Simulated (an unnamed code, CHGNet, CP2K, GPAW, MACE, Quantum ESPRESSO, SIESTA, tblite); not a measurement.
## CP2K runs on BaH9IO5 (P-1) (64 atoms)

Aim: run BaH9IO5 (P-1) (64 atoms) in CP2K and see how near its forces come to a plane-wave reference.

Method: the method is named at each step, in CP2K 2026.2.

## 1. Set-up

The cell holds 64 atoms: 4 Ba, 36 H, 4 I and 20 O. Its edges and angles: a = 12.562 Å, b = 8.061 Å, c = 8.118 Å, α = 90.5°, β = 106.9°, γ = 91.0°. It derives from BaH9IO5 (P-1), repeated 2×1×1. BaH9IO5, space group P-1, structure from the Crystallography Open Database, 2 x 1 x 1 conventional cells; every coordinate displaced by a Gaussian of 0.03 Å; bonds to H set to neutron lengths (C-H 1.089, N-H 1.015, O-H 0.983, B-H 1.19 Å) where the listed ones are shorter. Then every atom was moved at random, 0.02 Å r.m.s. a Cartesian component (hydrogen 0.6 of that).

The yardstick, on the same geometry:

```
method                                           : Kohn-Sham DFT, PBE, PAW, plane waves (unnamed code); cutoff 420 eV, Γ point, fermi-dirac smearing of 0.05 eV; PAW set soft_2
r.m.s. force component                           : 1.304 eV/Å
longest force                                    : 5.472 eV/Å
pressure                                         : 2.576 GPa
gap (highest filled to lowest empty level) : 3.554 eV
SCF cycles                                       : 9
time                                             : 3.5 s on 8 threads of Arm Neoverse V2, shared host
CPU time                                         : 20 s
```

## 2. PBE, DZVP-UZH, 600/50 Ry, OT DIIS

Method: Kohn-Sham DFT, PBE, GTH-PBE pseudopotentials, Gaussian and plane waves, DZVP-MOLOPT (UZH set), orbital transformation.

Input file input.inp:

```
&GLOBAL
  PROJECT cell
  RUN_TYPE ENERGY_FORCE
  PRINT_LEVEL LOW
&END GLOBAL
&FORCE_EVAL
  METHOD QS
  STRESS_TENSOR ANALYTICAL
  &DFT
    BASIS_SET_FILE_NAME BASIS_MOLOPT_UZH
    POTENTIAL_FILE_NAME POTENTIAL_UZH
    &MGRID
      CUTOFF 600
      REL_CUTOFF 50
      NGRIDS 5
    &END MGRID
    &QS
      EPS_DEFAULT 1.0E-12
    &END QS
    &SCF
      SCF_GUESS ATOMIC
      EPS_SCF 1.0E-06
      MAX_SCF 30
      &OT
        MINIMIZER DIIS
        PRECONDITIONER FULL_ALL
        ENERGY_GAP 0.001
      &END OT
      &OUTER_SCF
        EPS_SCF 1.0E-06
        MAX_SCF 8
      &END OUTER_SCF
      &PRINT
        &RESTART OFF
        &END RESTART
      &END PRINT
    &END SCF
    &XC
      &XC_FUNCTIONAL PBE
      &END XC_FUNCTIONAL
    &END XC
    &PRINT
      &MULLIKEN ON
      &END MULLIKEN
      &LOWDIN ON
      &END LOWDIN
      &HIRSHFELD ON
      &END HIRSHFELD
      &MO_CUBES
        NHOMO 1
        NLUMO 4
        WRITE_CUBE F
      &END MO_CUBES
    &END PRINT
  &END DFT
  &SUBSYS
    &CELL
      A 12.56200 0.00000 0.00000
      B -0.13646 8.05984 0.00000
      C -2.35585 -0.10649 7.76792
    &END CELL
    &COORD
      Ba 0.43450 0.23406 2.14006
      Ba 3.37535 7.65747 5.55787
      H -0.30478 1.32444 7.43374
      H 4.06334 6.68160 0.38249
      H 1.62659 2.21407 4.61282
      H 2.08960 5.72326 3.20652
      H 0.07143 6.65472 5.23589
      H 3.61781 1.25376 2.58283
      H 0.61925 1.31377 5.29586
      H 3.15563 6.63521 2.39695
      H -0.39249 6.61573 7.31622
      H 4.14209 1.37429 0.46421
      H 2.47214 2.42783 1.33119
      H 1.32748 5.61242 6.44761
      H -1.01654 2.29111 6.39517
      H 4.79996 5.71801 1.28520
      H 0.84566 5.76309 0.06595
      H 2.96057 2.17078 7.68830
      H -0.65130 5.81219 4.19778
      H 4.42737 2.10564 3.64432
      I 0.32238 3.94628 2.22085
      I 3.45904 3.96440 5.57340
      O 1.34567 1.28825 4.67038
      O 2.44759 6.63057 3.13490
      O -0.67282 1.33271 6.53670
      O 4.43281 6.56350 1.26027
      O 2.70805 1.49094 1.23859
      O 1.16477 6.53524 6.62596
      O -0.48101 6.69883 4.42290
      O 4.28659 1.23227 3.31007
      O -1.33232 6.61696 7.72613
      O 5.13296 1.26729 0.00256
      Ba 6.72415 0.25180 2.16313
      Ba 9.61420 7.74544 5.62561
      H 5.98267 1.31144 7.35319
      H 10.32953 6.62244 0.31250
      H 7.91412 2.15505 4.63186
      H 8.38883 5.77634 3.17413
      H 6.47724 6.69303 5.21033
      H 9.93171 1.24677 2.59899
      H 6.91939 1.32731 5.31978
      H 9.41917 6.67927 2.42802
      H 5.92510 6.61944 7.28072
      H 10.45674 1.30568 0.46561
      H 8.75121 2.38838 1.41050
      H 7.56272 5.62901 6.44846
      H 5.17357 2.20773 6.42733
      H 11.10639 5.68553 1.31992
      H 7.12145 5.81478 0.10549
      H 9.24373 2.18991 7.69832
      H 5.68595 5.84906 4.19499
      H 10.71571 2.15028 3.58660
      I 6.58600 3.95941 2.13874
      I 9.75951 3.98345 5.55911
      O 7.61253 1.31993 4.69990
      O 8.70924 6.73469 3.11835
[... 4 atom lines left out ...]
      O 5.74201 6.83518 4.41264
      O 10.52410 1.23679 3.35046
      O 4.97309 6.71323 7.70531
      O 11.39170 1.38449 0.10207
    &END COORD
    &KIND Ba
      BASIS_SET DZVP-MOLOPT-PBE-GTH-q10
      POTENTIAL GTH-PBE-q10
    &END KIND
    &KIND H
      BASIS_SET DZVP-MOLOPT-PBE-GTH-q1
      POTENTIAL GTH-PBE-q1
    &END KIND
    &KIND I
      BASIS_SET DZVP-MOLOPT-PBE-GTH-q7
      POTENTIAL GTH-PBE-q7
    &END KIND
    &KIND O
      BASIS_SET DZVP-MOLOPT-PBE-GTH-q6
      POTENTIAL GTH-PBE-q6
    &END KIND
  &END SUBSYS
  &PRINT
    &FORCES ON
    &END FORCES
    &STRESS_TENSOR ON
    &END STRESS_TENSOR
  &END PRINT
&END FORCE_EVAL
```

On the command line:

```bash
OMP_NUM_THREADS=1 mpirun -np 4 cp2k.psmp -i input.inp > output.txt
```

Numbers of over 12 decimals in the logs are rounded to 6 here.

What it wrote:

```text
CP2K| version string:                                       CP2K version 2026.2
 CP2K| Input file name                                                 input.inp
 GLOBAL| Basis set file name                                    BASIS_MOLOPT_UZH
 GLOBAL| Potential file name                                       POTENTIAL_UZH
 GLOBAL| Run type                                                   ENERGY_FORCE
 GLOBAL| Total number of message passing processes                             4
 GLOBAL| Number of threads for this process                                    1
 TOTAL NUMBERS AND MAXIMUM NUMBERS
  Total number of            - Atomic kinds:                                   4
                             - Atoms:                                         64
                             - Shell sets:                                    64
                             - Shells:                                       252
                             - Primitive Cartesian functions:                320
                             - Cartesian basis functions:                    576
                             - Spherical basis functions:                    548
  Maximum angular momentum of- Orbital basis functions:                        2
                             - Local part of the GTH pseudopotential:          2
                             - Non-local part of the GTH pseudopotential:      4
 SCF PARAMETERS         Density guess:                                    ATOMIC
                        max_scf:                                              30
                        eps_scf:                                        1.00E-06
                        Outer loop SCF in use
                        eps_scf                                         1.00E-06
                        max_scf                                                8
 Extrapolation method: initial_guess
 Number of electrons:                                                        224
[... lines left out ...]
  Step     Update method    Convergence         Total energy    Change
[... lines left out ...]
  Total energy:                                              -490.587322
[... lines left out ...]
  eps_taylor     :   0.10000E-15                  max_taylor     :             4
  ----------------------------------- OT ---------------------------------------
  Step     Update method    Convergence         Total energy    Change
[...]
4 OT DIIS     0.15E+00      -     0.00000190      -490.5874787002 -2.31E-06
     5 OT DIIS     0.15E+00      -     0.00000093      -490.5874787088 -8.59E-09
  *** SCF run converged in     5 steps ***
  Electronic density on regular grids:       -224.0000000001       -0.0000000001
  Core density on regular grids:              223.9999999998       -0.0000000002
  Total charge density on r-space grids:       -0.0000000003
  Total charge density g-space grids:          -0.0000000003
  Overlap energy of the core charge distribution:               1.64186e-06
  Self energy of the core charge distribution:              -1189.004369
  Core Hamiltonian energy:                                    318.704274
  Hartree energy:                                             487.704940
  Exchange-correlation energy:                               -107.992325
  Total energy:                                              -490.587479
  outer SCF iter =    2 RMS gradient =   0.93E-06 energy =       -490.5874787088
  outer SCF loop converged in   2 iterations or   35 steps
 !-----------------------------------------------------------------------------!
                     Mulliken Population Analysis
 #  Atom  Element  Kind  Atomic population                           Net charge
       1     Ba       1          8.626433                              1.373567
       2     Ba       1          8.634679                              1.365321
       3     H        2          0.688799                              0.311201
[...]
# Total charge                            224.000000                 -0.000000
 !-----------------------------------------------------------------------------!
 !-----------------------------------------------------------------------------!
                           Hirshfeld Charges
  #Atom  Element  Kind  Ref Charge     Population                    Net charge
      1       Ba     1      10.000         12.123                        -2.123
      2       Ba     1      10.000         12.230                        -2.230
      3       H      2       1.000          0.408                         0.592
[...]
63       O      4       6.000          6.365                        -0.365
     64       O      4       6.000          6.387                        -0.387
  Total Charge                                                           -0.000
 !-----------------------------------------------------------------------------!
 LOWDIN POPULATION ANALYSIS
 #  Atom  Element  Kind  Atomic population                           Net charge
[...]
63     O        4          6.037527                             -0.037527
      64     O        4          5.971873                              0.028127
 # Total charge                            224.000000                 -0.000000
  Eigenvalues of the occupied subspace spin            1
      -0.91680567     -0.90706653     -0.90289003     -0.89686556
      -0.74030124     -0.71656289     -0.71576732     -0.71223586
      -0.70986184     -0.70755913     -0.70324002     -0.69782302
[...]
0.03470868      0.03935149      0.04911976      0.05494470
 Fermi Energy [eV] :    1.495121
  Using OT eigensolver for additional unoccupied orbitals spin            1
  Lowest Eigenvalues of the unoccupied subspace spin            1
 WARNING : did not converge in ot_eigensolver
 number of iterations          299  exceeded maximum
 current gradient / target gradient   1.5772907498085899E-004  /    1.0000000000000001E-005
       0.18350554      0.23859292      0.24028585      0.24565234
 HOMO - LUMO gap [eV] :    3.498318
 ENERGY| Total FORCE_EVAL ( QS ) energy [hartree]           -490.587479
 FORCES| Atomic forces [hartree/bohr]
 FORCES|   Atom     x               y               z               |f|
 FORCES|      1  1.49416546E-03  3.12868489E-03  5.94670293E-03   6.88363824E-03
 FORCES|      2 -5.53329281E-03  2.84434640E-03  3.89284501E-03   7.33906521E-03
 FORCES|      3  1.79323542E-02 -9.01417983E-04  3.57326970E-02   3.99900927E-02
[...]
FORCES|     63 -1.07045438E-03 -4.37762400E-02  7.99167438E-04   4.37966178E-02
 FORCES|     64  1.46551753E-02 -4.34125209E-02 -4.47544127E-03   4.60374925E-02
 FORCES| Sum    -8.07628299E-05  3.83027034E-03 -4.00224298E-03
 FORCES| Total atomic force                                       5.54034677E-03
 STRESS| Analytical stress tensor [bar]
 STRESS|                        x                   y                   z
 STRESS|      x        2.31809918109E+04   1.10699992913E+03   6.78529159048E+03
 STRESS|      y        1.10699992913E+03   5.41540094273E+04   1.39230816379E+03
 STRESS|      z        6.78529159048E+03   1.39230816379E+03   3.49528830340E+04
 STRESS| 1/3 Trace                                             3.74292947574E+04
```

Banners, paths, timers and routine set-up lines are dropped from the logs unmarked, and long logs keep their key lines alone; longer cuts are marked.

The solver for the empty levels stopped short of its threshold, so the gap is rough.

Against the reference:

- r.m.s. force component: 1.441 eV/Å
- r.m.s. difference of force components: 200.2 meV/Å
- longest difference of force vectors: 671.7 meV/Å
- force difference over r.m.s. force: 15.36 %
- slope of forces against the reference's: 1.099
- correlation of force components: 0.9943
- gap (highest filled to lowest empty level): 3.498 eV
- gap difference: -0.0562 eV
- pressure: 3.743 GPa
- pressure difference: 1.167 GPa

Length of the force difference by element (eV/Å):

```csv
element,atoms,mean,most
Ba,4,0.056,0.083
H,36,0.34,0.67
I,4,0.040,0.056
O,20,0.36,0.58
```

Local excerpt of 9 atoms (numbers count through the whole input) about Ba34, one of the 4 Ba atoms; x, y, z are measured from there.

```csv
atom,x,y,z,distance (Å),Mulliken charge (e),Fx,Fy,Fz (eV/Å)
Ba34,0.00,0.00,0.00,0.00,1.36,0.13,-0.07,-0.07
O60,-2.30,-1.21,1.03,2.80,-0.84,-0.11,1.21,-0.07
O64,-0.71,1.59,2.24,2.84,-0.59,0.75,-2.23,-0.23
O55,-2.14,1.63,-0.93,2.85,-0.47,0.59,-5.68,-2.00
O25,2.14,1.65,0.91,2.85,-0.59,-1.30,1.33,-2.23
O56,-0.90,-1.01,-2.51,2.85,-0.61,-0.56,-1.01,0.31
O62,0.77,1.55,-2.28,2.86,-0.55,1.92,-1.40,2.44
O31,1.62,-1.13,2.10,2.88,-0.61,0.30,0.06,-0.46
O29,2.47,-1.05,-1.20,2.94,-0.54,-0.27,2.98,-0.03
```

Forces lie 15 % from the reference's.

## 3. PBE, SZV-MOLOPT-SR, 600/50 Ry, OT DIIS

Method: Kohn-Sham DFT, PBE, GTH-PBE pseudopotentials, Gaussian and plane waves, SZV-MOLOPT-SR-GTH, orbital transformation.

input.inp: that of step 2 with these lines changed.

```diff
@@ -9,4 +9,4 @@
   &DFT
-    BASIS_SET_FILE_NAME BASIS_MOLOPT_UZH
-    POTENTIAL_FILE_NAME POTENTIAL_UZH
+    BASIS_SET_FILE_NAME BASIS_MOLOPT
+    POTENTIAL_FILE_NAME GTH_POTENTIALS
     &MGRID
@@ -46,4 +46,2 @@
       &END LOWDIN
-      &HIRSHFELD ON
-      &END HIRSHFELD
       &MO_CUBES
@@ -65,3 +63,3 @@
     &KIND Ba
-      BASIS_SET DZVP-MOLOPT-PBE-GTH-q10
+      BASIS_SET SZV-MOLOPT-SR-GTH-q10
       POTENTIAL GTH-PBE-q10
@@ -69,3 +67,3 @@
     &KIND H
-      BASIS_SET DZVP-MOLOPT-PBE-GTH-q1
+      BASIS_SET SZV-MOLOPT-SR-GTH-q1
       POTENTIAL GTH-PBE-q1
@@ -73,3 +71,3 @@
     &KIND I
-      BASIS_SET DZVP-MOLOPT-PBE-GTH-q7
+      BASIS_SET SZV-MOLOPT-SR-GTH-q7
       POTENTIAL GTH-PBE-q7
@@ -77,3 +75,3 @@
     &KIND O
-      BASIS_SET DZVP-MOLOPT-PBE-GTH-q6
+      BASIS_SET SZV-MOLOPT-SR-GTH-q6
       POTENTIAL GTH-PBE-q6
```

On the command line:

```bash
OMP_NUM_THREADS=1 cp2k.psmp -i input.inp > output.txt
```

What it wrote:

```text
CP2K| version string:                                       CP2K version 2026.2
 CP2K| Input file name                                                 input.inp
 GLOBAL| Basis set file name                                        BASIS_MOLOPT
 GLOBAL| Potential file name                                      GTH_POTENTIALS
 GLOBAL| Run type                                                   ENERGY_FORCE
 GLOBAL| Total number of message passing processes                             1
 GLOBAL| Number of threads for this process                                    1
[... lines left out ...]
 Number of electrons:                                                        224
[... lines left out ...]
  Step     Update method    Convergence         Total energy    Change
[... lines left out ...]
  Total energy:                                              -488.831429
[... lines left out ...]
  Step     Update method    Convergence         Total energy    Change
[... lines left out ...]
  *** SCF run converged in     7 steps ***
[... lines left out ...]
  Total energy:                                              -488.862636
[... lines left out ...]
  outer SCF loop converged in   2 iterations or   37 steps
[... lines left out ...]
 Fermi Energy [eV] :    3.398542
  Using OT eigensolver for additional unoccupied orbitals spin            1
  Lowest Eigenvalues of the unoccupied subspace spin            1
 OT| Eigensolver reached convergence in 51 iterations
       0.25000005      0.32811875      0.34994583      0.40045601
 HOMO - LUMO gap [eV] :    3.404305
 ENERGY| Total FORCE_EVAL ( QS ) energy [hartree]           -488.862636
 FORCES| Atomic forces [hartree/bohr]
 FORCES|   Atom     x               y               z               |f|
 FORCES|      1 -3.96809833E-03 -1.41814304E-03  1.15726469E-02   1.23159689E-02
 FORCES|      2 -1.85041009E-03  9.52738633E-03 -1.07957806E-03   9.76527504E-03
 FORCES|      3  5.00483726E-02 -8.57883425E-03  1.02445990E-01   1.14339918E-01
[...]
FORCES|     63 -2.94418000E-02 -1.39317352E-02  1.06863832E-02   3.42799011E-02
 FORCES|     64  4.88562554E-02 -8.76808674E-02 -1.43743007E-02   1.01397676E-01
 FORCES| Sum    -1.68852740E-04  3.97041337E-03 -4.62538701E-03
 FORCES| Total atomic force                                       6.09810615E-03
 STRESS| Analytical stress tensor [bar]
 STRESS|                        x                   y                   z
 STRESS|      x        7.41666861034E+04   5.39655995606E+03   5.06588066501E+03
 STRESS|      y        5.39655995606E+03   1.61623012098E+05   4.55065606025E+02
 STRESS|      z        5.06588066501E+03   4.55065606025E+02   8.53743515064E+04
 STRESS| 1/3 Trace                                             1.07054683236E+05
```

Compared with the plane-wave run:

```yaml
r_m_s_force_component: 2.817 eV/Å
r_m_s_difference_of_force_components: 1888 meV/Å
longest_difference_of_force_vectors: 5430 meV/Å
force_difference_over_r_m_s_force: 144.8 %
slope_of_forces_against_the_reference_s: 1.786
correlation_of_force_components: 0.8264
spacing_of_highest_filled_and_lowest_empty_level: 3.404 eV
gap_difference: -0.1502 eV
pressure: 10.71 GPa
pressure_difference: 8.13 GPa
```

This is a coarse setting, run to see what it loses.

Against the first run (15 %), the force difference from the reference is 145 %, with 152 basis functions against 548; this set comes with other potentials too, so the change isn't the basis's alone.

(Part 1 of 4 ends here.)

[Also dropped from logs without a mark: logging warnings of Python, and SIESTA's first energy breakdown and zero terms.]

[Logs are printed without paths, hosts, clocks, repeated set-up lines and the standing remarks that a program may print on its own settings, such as how far it seeks lower states.]

[Hosts, paths, dates, database ids (printed as entryN), source tags and the programs' standing remarks are cut or masked in the printed files.]

[This study's Quantum ESPRESSO runs used version 7.5.]
